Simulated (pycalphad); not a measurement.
An equivalent pycalphad script:

```python
from pycalphad import Database, equilibrium, calculate, variables as v
import numpy as np
db = Database('COST507.tdb')
comps = ['AL', 'ZR', 'VA']
phases = ['AL2ZR', 'AL2ZR3', 'AL3ZR', 'AL3ZR2', 'AL3ZR5', 'AL4ZR5', 'ALZR', 'ALZR2', 'ALZR3', 'BCC_A2', 'FCC_A1', 'HCP_A3', 'LIQUID', 'OMEGA']
eq = equilibrium(db, comps, phases, {v.X('ZR'): 0.2295, v.T: np.arange(2350, 499, -40), v.P: 101325, v.N: 1}, output=['HM', 'SM'])
```

Computed with pycalphad from the COST 507 light-alloy database (1999), at 1 atm. The data set is of 1999 and partly superseded. Phase fractions are per mole of atoms. Diffusion is slow at the low end, where real alloys seldom reach equilibrium.

Results at three of the temperatures:

```
T = 2110.00 K, P = 101325 Pa, N = 1 mol of atoms
G = -159955 J/mol, H = 47264 J/mol, S = 98.21 J/(mol K)  (SER reference)
chemical potentials (J/mol): Al -144629, Zr -211409
phase             fraction      x(Al)      x(Zr)
LIQUID              1.0000     0.7705     0.2295
```

```
T = 870.00 K, P = 101325 Pa, N = 1 mol of atoms
G = -67919 J/mol, H = -21136 J/mol, S = 53.77 J/(mol K)  (SER reference)
chemical potentials (J/mol): Al -34119, Zr -181394
phase             fraction      x(Al)      x(Zr)
AL3ZR               0.9178     0.7500     0.2500
FCC_A1              0.0822     0.9995   0.000479
```

```
T = 670.00 K, P = 101325 Pa, N = 1 mol of atoms
G = -57938 J/mol, H = -27237 J/mol, S = 45.82 J/(mol K)  (SER reference)
chemical potentials (J/mol): Al -23361, Zr -174021
phase             fraction      x(Al)      x(Zr)
AL3ZR               0.9180     0.7500     0.2500
FCC_A1              0.0820     1.0000   4.95e-05
```

Changes of the phase set, refined by bisection:

| T (K) | phases above | phases below |
|---|---|---|
| 1889.9 | liquid | AL3ZR + liquid |
| 933.9 | AL3ZR + liquid | AL3ZR + fcc |

Database names, with the compositions (at.%) that they take in these runs: AL3ZR: Al 75 Zr 25. FCC_A1 is fcc.
